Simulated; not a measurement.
# How many bands does the GW gap of CaHBr (layers cut from the bulk crystal) need?

How do accuracy and time trade against each other in G0W0 on CaHBr (layers cut from the bulk crystal)?

Method: G0W0 on PBEsol, plane waves, PAW; PAW set soft_1.

## Step 1: The starting structure

The cell holds 12 atoms: 4 Br, 4 Ca and 4 H. Cell: a = 3.758 Å, b = 3.758 Å, c = 48.500 Å, α = 90.0°, β = 90.0°, γ = 90.0°. It derives from CaHBr. Regions: layer 1, 6 atoms (2 Br, 2 Ca and 2 H); layer 2, 6 atoms (2 Br, 2 Ca and 2 H). Vacuum lies along c.

The structure was relaxed with PBEsol-D3(BJ). The runs that relaxed it are not among those shown. The Coulomb interaction is cut off across the vacuum.

## Step 2: 335 empty bands, screening to 36 eV

G0W0 replaces the xc potential by the self-energy, built once from these orbitals. Only a window of levels is corrected, while the sums run over the empty bands that the input names. This step takes PAW set soft_1 files.

Input file input.yaml:

```yaml
crystal:
  lattice:
    - [3.7578415835, 0.0, 0.0]
    - [0.0, 3.7578415835, 0.0]
    - [0.0, 0.0, 48.5]
  atoms:
    - { symbol: Br, position: [0.0, 0.5, 0.3695835134] }
    - { symbol: Ca, position: [0.5, 0.0, 0.3970131459] }
    - { symbol: H, position: [0.5, 0.5, 0.4230615292] }
    - { symbol: H, position: [0.0, 0.0, 0.4230615292] }
    - { symbol: Ca, position: [0.0, 0.5, 0.4491791566] }
    - { symbol: Br, position: [0.5, 0.0, 0.4750535833] }
    - { symbol: Br, position: [0.0, 0.5, 0.5249464167] }
    - { symbol: Ca, position: [0.5, 0.0, 0.5508208434] }
    - { symbol: H, position: [0.5, 0.5, 0.5769384708] }
    - { symbol: H, position: [0.0, 0.0, 0.5769384708] }
    - { symbol: Ca, position: [0.0, 0.5, 0.6029868541] }
    - { symbol: Br, position: [0.5, 0.0, 0.6304164866] }
  periodic: [true, true, false]
kpoints:
  mp_grid: { grid: [6, 6, 1] }
hamiltonian:
  xc: pbesol
  pseudopotentials: { kind: paw, paw: { folder: soft_1 }, xc_functional: pbe }
scf:
  occupations: { method: fixed }
gw:
  n_empty_bands: 335
  ecut_chi: 36
  qp_bands: [v4, c4]
  qp_kpoints: band_edges
  screening: { model: contour_deformation }
```

Command:

```bash
$ dft run input.yaml --threads 2 --pin off --max-ram 92160MiB --backend cuda --events-out ev --progress --plain --runs-dir out --devices 1 --max-vram 13GiB
```

Numbers of over 12 decimals in the logs are rounded to 6 here.

What it wrote:

```text
GPUs: using 1 of 1 available (devices: 1).
Engine: dft, x86_64-unknown-linux-gnu
Pseudopotentials: kind: paw
Pseudopotential: Br, paw, valence charge 7, recommended cutoff 420 eV (normal), soft_1/Br.paw
Pseudopotential: Ca, paw, valence charge 10, recommended cutoff 420 eV (normal), soft_1/Ca.paw
Pseudopotential: H, paw, valence charge 1, recommended cutoff 420 eV (normal), soft_1/H.paw
Functional definition: PBEsol
  exchange = pbesol_x
  correlation = pbesol_c
device memory: the entry about to start is reckoned to put 3.5 GiB on a device that reports 71.6 GiB free (of which the cap on the GPU budget leaves the run 13.0 GiB)
GPU FFT provider: cuFFT
GPU libraries: cuBLAS 13.8.2, cuFFT 12.4.0, cuSOLVER 12.3.4
Crystal: 12 atoms, lattice volume = 684.887 Å³
Basis set: ecut = 420 eV, 13363 PW (Γ)
Bands: 48, of which v1, the nominal top of the filled ones, is band 36 counted from 1 (35 counted from 0)
Symmetry: 16 space group operations
Space group: P4/nmm (ITA 129), of the structure as read, at distance tolerance 8.8e-5 Å
k-points: 10 of 36
Non-local potential: Br, projectors of the file, l = 0: 2, l = 1: 2, l = 2: 2
Non-local potential: Ca, projectors of the file, l = 0: 3, l = 1: 2, l = 2: 2
Non-local potential: H, projectors of the file, l = 0: 2, l = 1: 1
PAW form: soft (Blöchl's): semilocal exchange-correlation on the pseudo side does not see the compensation charge
PAW frozen core: Br, regenerated for the run's functional, and the local potential with it (the file was generated under x = pbe(κ = 0.804, μ = 0.219515), c = pbe(β = 0.066725))
PAW frozen core: Ca, regenerated for the run's functional, and the local potential with it (the file was generated under x = pbe(κ = 0.804, μ = 0.219515), c = pbe(β = 0.066725))
PAW one-centre angular grid: Br, 110 points (default); XC on 64 Gauss nodes
PAW one-centre angular grid: Ca, 110 points (default); XC on 64 Gauss nodes
PAW one-centre angular grid: H, 110 points (default); XC on 64 Gauss nodes
Initial density: superposition of atomic densities (neutral atoms: chi_scale 0, normalization atom)
Initial wavefunctions: pseudopotential atomic-orbital guess
GPU buffer pool allocated for 262440 grid points (all kernels)
GPU transforms: local potential and band sums: pruned to the plane-wave sphere, on 25×25×360
Functional: x = pbesol(κ = 0.804, μ = 0.123457), c = pbesol(β = 0.046)
SCF iter   1: F=—  HF=-18202.326928 eV  |F-HF|=—  |Δ(HF+E_count)|=         —  Δρ=2.51e-2  dr2=8.42e0  ethr=3.10e-3  ⟨swp⟩=9.9  Hψ=2806  notcnv=0  defer=101
preconditioner: auto → Resta (q_TF=auto, 1.874 Å⁻¹)  ε∞=1.7  [insulator: Δε(μ)=3.630 eV  Ē_g=10.889 eV  n_scr=80 (ndim 8)  ℏωp=9.0 eV  f_vac=0.660  ε∞_Penn≈1.7  vacuum switching on, ρ_ref=8.6e-3 e/Å³]
SCF iter   2: F=—  HF=-18200.000900 eV  |F-HF|=—  |Δ(HF+E_count)|=    2.33e0  Δρ=9.58e-3  dr2=8.09e-1  ethr=3.10e-3  ⟨swp⟩=5.2  Hψ=1223  notcnv=0  defer=91
SCF iter   3: F=—  HF=-18199.814785 eV  |F-HF|=—  |Δ(HF+E_count)|=   1.86e-1  Δρ=3.27e-3  dr2=9.02e-2  ethr=1.12e-3  ⟨swp⟩=3.3  Hψ=886  notcnv=0  defer=99
SCF iter   4: F=—  HF=-18199.819884 eV  |F-HF|=—  |Δ(HF+E_count)|=   5.10e-3  Δρ=1.04e-3  dr2=6.93e-3  ethr=1.25e-4  ⟨swp⟩=3.4  Hψ=802  notcnv=0  defer=100
SCF iter   5: F=—  HF=-18199.823463 eV  |F-HF|=—  |Δ(HF+E_count)|=   3.58e-3  Δρ=3.50e-4  dr2=2.12e-3  ethr=9.63e-6  ⟨swp⟩=5.6  Hψ=975  notcnv=0  defer=100
SCF iter   6: F=—  HF=-18199.823594 eV  |F-HF|=—  |Δ(HF+E_count)|=   1.31e-4  Δρ=1.01e-4  dr2=2.17e-4  ethr=2.95e-6  ⟨swp⟩=5.0  Hψ=1010  notcnv=0  defer=100
SCF iter   7: F=—  HF=-18199.823583 eV  |F-HF|=—  |Δ(HF+E_count)|=   1.13e-5  Δρ=2.93e-5  dr2=4.60e-6  ethr=3.01e-7  ⟨swp⟩=3.0  Hψ=799  notcnv=0  defer=97
SCF iter   8: F=—  HF=-18199.823591 eV  |F-HF|=—  |Δ(HF+E_count)|=   8.24e-6  Δρ=8.20e-6  dr2=3.88e-7  ethr=6.39e-9  ⟨swp⟩=2.6  Hψ=863  notcnv=0  defer=96
SCF iter   9: F=-18199.823592 eV  HF=-18199.823592 eV  |F-HF|=2.38e-9  |Δ(HF+E_count)|=   7.27e-7  Δρ=2.13e-6  dr2=4.23e-8  ethr=1.39e-10  ⟨swp⟩=42.5  Hψ=5364  notcnv=0
SCF 1 converged in 9 iterations: F = -18199.823592 eV  dr2 = 4.23e-8
  greatest PAW one-centre occupation: 0.995 electrons in one spin orbital (limit 2), on the Ca atom at site 10 (counted from 0), in its partial waves of l = 0
device memory: the entry about to start is reckoned to put 4.1 GiB (of the 4.2 GiB reckoned in all, the device holds 0.1 GiB already) on a device that reports 66.8 GiB free (of which the cap on the GPU budget leaves the run 12.9 GiB)
NSCF: frozen V_eff on 10 k-points
the band table was solved once the SCF had ended and its energy, with any forces and stress, was formed, with the checks that follow a solve (2867 applications of the Hamiltonian). They found nothing against the state; the energy, forces and stress were not computed again (output.eigenvalues in the input reference)
device memory: the entry about to start is reckoned to put 4.7 GiB on a device that reports 64.6 GiB free (of which the cap on the GPU budget leaves the run 13.0 GiB)
NSCF: frozen V_eff on 10 k-points
G₀W₀ screening: q 1/10
[... further progress lines ...]
SCF converged after 9 iterations
Free energy (F): -18199.823592 eV
Harris-Foulkes:  -18199.823592 eV  (|F-HF|=2.38e-9)
Internal energy: -18199.823592 eV  (E = F + TS)
E sigma→0 (E₀):  -18199.823592 eV
Fermi energy:    -6.736957 eV
--- Per-component energies (eV) ---
  E_band       = -1422.139732
  E_kinetic    = 1605.385436
  E_local      = -245144.423870  (includes V_loc(G=0)·N_el)
  E_nonlocal   = 573.926091
  E_hartree    = 121489.731593
  E_xc         = -1327.813703
  E_vxc        = -1122.734949  (∫ρ·V_xc dr)
  E_paw        = -12452.520119  (= ΣΔE_a)
  E_vpaw       = -313.739891  (= ΣTr[D̂ρ^β])
  E_aug_tail   = -0.003794  (compensation charges beyond the density's cutoff)
  E_ewald      = 117055.050514
  E_core_change = 0.844261  (= ΣΔE_core)
  E_smearing   = -0.000000  (= −TS)
  E_closure    = 0.000000  (closes the sum)
  Σ components = -18199.823592   (vs F -18199.823592, Δ=0.00e0)
--- Band table (eV; the first three rows and the last of 10) ---
  k-point 0: bands = [... 32 lower, -7.4511, -6.8614, -6.8549, -6.8151, -2.8228, -2.7084, -2.0525, -1.9696 (-1.9696°), ... 8 higher]
  k-point 1: bands = [... 32 lower, -7.1495, -6.9536, -6.8248, -6.7370, -2.3999, -2.3029, -2.1447, -1.8063, ... 8 higher]
  k-point 2: bands = [... 32 lower, -7.2427, -7.2326, -6.9474, -6.8767, -2.3024, -2.0286, -1.8747, -1.8234, ... 8 higher]
  k-point 9: bands = [... 32 lower, -7.7231, -7.7231, -7.6830, -7.6830, -2.4696, -2.4696, -1.8768, -1.8768, ... 8 higher]
  ° read free of the cell's end (the report's vacuum.weakly_bound_levels)
--- G₀W₀: contour deformation, 5 samples at zero and on the imaginary axis and 1 off it, 36 q-points, 335 empty bands' worth ---
  eigenvalues of the whole cell's RPA ε∞ on this k-mesh (on a slab, of 1 + 4πα/V) = 1.2390, 1.9797, 1.9797; static W/v taken at q = 0 is 0.617667
  bands read: the sum over 371 bands ends inside a degenerate multiplet in 4 slots, whose members it reads at an even weight; the widest, k=3: bands 371 to 372 (counted from 1) at 1/2 each
  gw.qp_kpoints: band_edges: 10 of 10 stored k-points solved, in 2 passes; an edge of the gap read off the rows below is read off those points alone
    ik  band        ε_KS         Σx   Σc(E_QP)       V_xc       Z   E_QP_lin       E_QP  E_QP is
     0    33     -7.4511   -19.9248     2.6305   -16.4861  0.8024    -8.2674    -8.2593  root
     0    34     -6.8614   -14.4556     1.9727   -11.6703  0.7962    -7.6819    -7.6740  root
     0    35     -6.8549   -14.4716     1.9791   -11.6787  0.7962    -7.6766    -7.6687  root
     0    36     -6.8151   -18.4181     2.4579   -15.0609  0.8018    -7.7247    -7.7144  root
     0    37     -2.8228    -6.6312    -3.8559   -12.2374  0.8172    -1.0333    -1.0724  root
     0    38     -2.7084    -6.7245    -3.9474   -12.4923  0.8149    -0.8437    -0.8880  root
     0    39     -2.0525    -6.3909    -3.9480   -11.9431  0.8140    -0.4114    -0.4483  root
     0    40     -1.9696    -6.5135    -3.5095   -11.3308  0.8296    -0.6413    -0.6617  root
     1    33     -7.1495   -18.0029     2.5000   -14.5169  0.7976    -8.1488    -8.1354  root
     1    34     -6.9536   -16.2335     2.2874   -13.0393  0.7967    -7.8708    -7.8603  root
     1    35     -6.8248   -15.4409     2.1478   -12.4383  0.7973    -7.6885    -7.6796  root
     1    36     -6.7370   -17.4073     2.3306   -14.2232  0.8003    -7.5993    -7.5904  root
     1    37     -2.3999    -6.7499    -3.9624   -12.4842  0.8144    -0.5853    -0.6280  root
     1    38     -2.3029    -7.0053    -4.0108   -12.8752  0.8121    -0.3946    -0.4438  root
     1    39     -2.1447    -6.8097    -4.0332   -12.6506  0.8103    -0.2888    -0.3371  root
     1    40     -1.8063    -7.0210    -4.0971   -13.0157  0.8095     0.1461     0.0912  root
     2    33     -7.2427   -15.9028     2.4107   -12.5017  0.7924    -8.2467    -8.2331  root
     2    34     -7.2326   -16.9615     2.4723   -13.4784  0.7933    -8.2581    -8.2434  root
     2    35     -6.9474   -17.6842     2.4581   -14.2820  0.7984    -7.9032    -7.8915  root
     2    36     -6.8767   -17.3428     2.3828   -14.0979  0.7989    -7.7479    -7.7386  root
     2    37     -2.3024    -6.6946    -4.0680   -12.5733  0.8108    -0.4441    -0.4917  root
     2    38     -2.0286    -6.6389    -4.0628   -12.5629  0.8095    -0.1131    -0.1673  root
     2    39     -1.8747    -7.2806    -4.1371   -13.2939  0.8094     0.0537     0.0015  root
     2    40     -1.8234    -6.6851    -4.1448   -12.7065  0.8084     0.1093     0.0532  root
[...]
9    33     -7.7231   -15.6712     2.7005   -11.8959  0.7834    -8.8158    -8.7978  root
     9    34     -7.7231   -15.6712     2.7005   -11.8959  0.7834    -8.8158    -8.7978  root
     9    35     -7.6830   -15.7082     2.6641   -11.9940  0.7842    -8.7499    -8.7330  root
     9    36     -7.6830   -15.7082     2.6641   -11.9940  0.7842    -8.7499    -8.7330  root
     9    37     -2.4696    -6.2407    -3.7772   -11.4080  0.8193    -1.0556    -1.0795  root
     9    38     -2.4696    -6.2407    -3.7772   -11.4080  0.8193    -1.0556    -1.0795  root
     9    39     -1.8768    -6.9286    -3.8119   -12.2790  0.8122    -0.3046    -0.3383  root
     9    40     -1.8768    -6.9286    -3.8119   -12.2790  0.8122    -0.3046    -0.3383  root
```

Run time: 40 s. Hardware: 1 × NVIDIA H100 80GB HBM3 (shared by 6 runs) with 2 threads of AMD EPYC 7R13 (Zen 3), shared host; peak memory 2.4 GiB; 50 s of CPU time.

Reading the cycles: dr2 is the Hartree energy of the density residual (eV), the measure of convergence; HF is the Harris–Foulkes estimate of the energy, which meets the free energy F at convergence.

Numbers from this step:

```
bands summed                                 : 371
plane waves in the screening matrix          : 327
q-points in the mesh                         : 36
G0W0 gap on the mesh                         : 6.511 eV
k of the valence top                         : 0, 0.1667, 0
k of the conduction bottom                   : -0.5, -0.5, 0
starting gap on the mesh                     : 3.914 eV
Z at the valence top                         : 0.8003
Z at the conduction bottom                   : 0.8193
least direct G0W0 gap on the computed points : 6.596 eV
```

The gap on the mesh goes from 3.91 eV to 6.51 eV, a correction of +2.60 eV, though a band edge has moved to another state.

## Step 3: 814 empty bands, screening to 65 eV

Another rung: the empty bands reach about as high as the screening cutoff, so the two stay in balance.

input.yaml, as its differences from that of step 2:

```diff
@@ -26,5 +26,6 @@
   occupations: { method: fixed }
+  convergence: { dr2_threshold: 1.0e-10 }
 gw:
-  n_empty_bands: 335
-  ecut_chi: 36
+  n_empty_bands: 814
+  ecut_chi: 65.0
   qp_bands: [v4, c4]
```

What it wrote:

```text
GPUs: using 1 of 1 available (devices: 1).
[...]
GPU FFT provider: cuFFT
GPU libraries: cuBLAS 13.8.2, cuFFT 12.4.0, cuSOLVER 12.3.4
Crystal: 12 atoms, lattice volume = 684.887 Å³
Basis set: ecut = 420 eV, 13363 PW (Γ)
Bands: 48, of which v1, the nominal top of the filled ones, is band 36 counted from 1 (35 counted from 0)
[... 1 set-up line left out ...]
[...]
k-points: 10 of 36
[...]
GPU buffer pool allocated for 262440 grid points (all kernels)
[...]
SCF iter   1: F=—  HF=-18202.326928 eV  |F-HF|=—  |Δ(HF+E_count)|=         —  Δρ=2.51e-2  dr2=8.42e0  ethr=3.10e-3  ⟨swp⟩=9.9  Hψ=2806  notcnv=0  defer=101
[...]
SCF iter  12: F=-18199.823592 eV  HF=-18199.823592 eV  |F-HF|=5.82e-11  |Δ(HF+E_count)|=  7.28e-12  Δρ=3.16e-8  dr2=5.99e-12  ethr=1.00e-12  ⟨swp⟩=1.8  Hψ=1385  notcnv=0
SCF 1 converged in 12 iterations: F = -18199.823592 eV  dr2 = 5.99e-12
[...]
NSCF: frozen V_eff on 10 k-points
[...]
WARN: eigensolver did not converge (k=0): 2 band(s) unlocked after 6 eigensolves, warm-restarted (20 sweeps on the last) at ethr=1.24e-11 eV (storage-precision floor; scheduled 1.00e-12 eV) (lowest unlocked band 853, counted from 0; max residual 7.19e-4 eV among the unlocked bands, 7.19e-4 eV over every band; other slots of this pass that fall short are told together in one closing line; warning suppressed until the next SCF loop or pass starts)
G₀W₀ screening: q 1/10
[... further progress lines ...]
SCF converged after 12 iterations
Free energy (F): -18199.823592 eV
[...]
0    33     -7.4510   -19.9249     2.3602   -16.4861  0.7963    -8.5442    -8.5294  root *
     0    34     -6.8613   -14.4556     1.7361   -11.6703  0.7880    -7.9239    -7.9105  root *
     0    35     -6.8548   -14.4716     1.7420   -11.6787  0.7880    -7.9192    -7.9057  root *
     0    36     -6.8150   -18.4181     2.2155   -15.0609  0.7940    -7.9739    -7.9568  root *
     0    37     -2.8227    -6.6312    -4.0378   -12.2375  0.8146    -1.2237    -1.2543  root *
     0    38     -2.7083    -6.7245    -4.1340   -12.4923  0.8121    -1.0398    -1.0745  root *
     0    39     -2.0524    -6.3909    -4.0994   -11.9431  0.8122    -0.5702    -0.5997  root *
     0    40     -1.9695    -6.5136    -3.6401   -11.3310  0.8275    -0.7761    -0.7922  root *
     1    33     -7.1494   -18.0029     2.2676   -14.5169  0.7902    -8.3888    -8.3677  root
     1    34     -6.9535   -16.2336     2.0530   -13.0394  0.7886    -8.1117    -8.0946  root
     1    35     -6.8247   -15.4408     1.9055   -12.4382  0.7890    -7.9367    -7.9218  root
     1    36     -6.7369   -17.4072     2.0789   -14.2231  0.7922    -7.8574    -7.8421  root
     1    37     -2.3998    -6.7499    -4.1457   -12.4842  0.8117    -0.7778    -0.8112  root
     1    38     -2.3028    -7.0053    -4.2034   -12.8753  0.8091    -0.5978    -0.6362  root
     1    39     -2.1447    -6.8097    -4.2089   -12.6505  0.8081    -0.4744    -0.5127  root
     1    40     -1.8062    -7.0211    -4.2866   -13.0158  0.8068    -0.0551    -0.0981  root
[...]
9    37     -2.4695    -6.2407    -3.9170   -11.4080  0.8180    -1.2003    -1.2192  root
     9    38     -2.4695    -6.2407    -3.9170   -11.4080  0.8180    -1.2003    -1.2192  root
     9    39     -1.8767    -6.9287    -3.9755   -12.2791  0.8103    -0.4757    -0.5019  root
     9    40     -1.8767    -6.9287    -3.9755   -12.2791  0.8103    -0.4757    -0.5019  root
[key lines of the parts left out:]
Fermi energy:    -6.736880 eV
```

The job ended after 75 s (1 × NVIDIA H100 80GB HBM3 (shared by 6 runs) with 2 threads; peak memory 4.2 GiB).

Numbers from this step:

| Quantity | Value |
| --- | --- |
| bands summed | 850 |
| plane waves in the screening matrix | 875 |
| q-points in the mesh | 36 |
| G0W0 gap on the mesh | 6.588 eV |
| k of the valence top | 0, 0.1667, 0 |
| k of the conduction bottom | 0, 0, 0 |
| starting gap on the mesh | 3.914 eV |
| Z at the valence top | 0.7922 |
| Z at the conduction bottom | 0.8146 |
| least direct G0W0 gap on the computed points | 6.651 eV |

Against the run with 6×6×1 mesh, 335 empty bands, screening to 36 eV, PAW set soft_1 files, the gap moves by +0.08 eV.

## Step 4: The runs together

Times are wall times on 1 × NVIDIA H100 80GB HBM3 (shared by 6 runs) with 2 threads of AMD EPYC 7R13 (Zen 3), shared host, good to a factor of about two.

| mesh | files | frequency | bands summed | cutoff (eV) | start (eV) | G0W0 (eV) | time | host memory (GiB) |
| --- | --- | --- | --- | --- | --- | --- | --- | --- |
| 6×6×1 | PAW set soft_1 | contour deformation | 371 | 36 | 3.914 | 6.511 | 40 s | 2.4 |
| 6×6×1 | PAW set soft_1 | contour deformation | 850 | 65 | 3.914 | 6.588 | 75 s | 4.2 |

How the two edges are built up, in eV (the quasiparticle level is the starting level plus Σx plus Σc less Vxc):

| run | edge | start | Σx | Σc | Vxc | Z | QP |
| --- | --- | --- | --- | --- | --- | --- | --- |
| 371 bands | valence top | -6.74 | -17.41 | 2.33 | -14.22 | 0.80 | -7.59 |
| 371 bands | conduction bottom | -2.47 | -6.24 | -3.78 | -11.41 | 0.82 | -1.08 |
| 850 bands | valence top | -6.74 | -17.41 | 2.08 | -14.22 | 0.79 | -7.84 |
| 850 bands | conduction bottom | -2.82 | -6.63 | -4.04 | -12.24 | 0.81 | -1.25 |

 Where G0W0 reorders the edges (371 bands), the two states listed lie further apart at the start than the starting gap.

## Step 5: Outcome

```yaml
371_bands_36_ev: 6.511 eV
850_bands_65_ev: 6.588 eV
mesh_and_start: 6×6×1, PBEsol
```

**Reading.** From 371 to 850 bands the gap moves by +0.08 eV. The states at the edges change along the series or lie close to crossing, so no limit is drawn from it. The mesh in the plane is coarse for a sheet; gap and any exciton binding can still move on denser ones. The many-body steps are scalar-relativistic: spin-orbit coupling is not in them.

[Paths, hosts, dates, memory and timing lines, banners, echoed tables and standing remarks are left out of the program output.]

[Logs are printed without paths, hosts, clocks, repeated set-up lines and the standing remarks that a program may print on its own settings, such as how far it seeks lower states.]

[Runs of the session that timed out or met a known fault of the program may be left out.]

[Cells called generated may have been cut or substituted from an entry of the Crystallography Open Database or the Materials Project.]

[Hosts, paths, dates, database ids (printed as entryN), source tags and the programs' standing remarks are cut or masked in the printed files.]
